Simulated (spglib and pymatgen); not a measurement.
YTe3: one structure

Here is the system:

```yaml
crystal:
  lattice:
    - [2.16861, -13.18148, 0.00000]
    - [2.16861, 13.18148, 0.00000]
    - [0.00000, 0.00000, 4.33837]
  atoms:
    - { symbol: Y, position: [0.17162, 0.82838, 0.25000] }
    - { symbol: Y, position: [0.82838, 0.17162, 0.75000] }
    - { symbol: Te, position: [0.92438, 0.07562, 0.25000] }
    - { symbol: Te, position: [0.07562, 0.92438, 0.75000] }
    - { symbol: Te, position: [0.57562, 0.42438, 0.25000] }
    - { symbol: Te, position: [0.42438, 0.57562, 0.75000] }
    - { symbol: Te, position: [0.29318, 0.70682, 0.25000] }
    - { symbol: Te, position: [0.70682, 0.29318, 0.75000] }
```

What is the symmetry of this crystal? Give space group, standard cell and sites.

Orthorhombic, point group mmm, Pearson symbol oS16; the primitive cell holds 8 atoms. Sites, in one of the equivalent choices of origin:

Space group Cmcm (No. 63); a = 4.337 Å, b = 26.363 Å, c = 4.338 Å, α = β = γ = 90.00°

```tsv
atom	site	symmetry	x	y	z
Y	4c	m2m	0.0000	0.1716	0.7500
Te	4c	m2m	0.0000	0.0756	0.2500
Te	4c	m2m	0.0000	0.4244	0.2500
Te	4c	m2m	0.0000	0.7068	0.2500
```

Structure: Materials Project mp-945077, relaxed with DFT. Analysis: spglib and pymatgen, 0.01 Å.
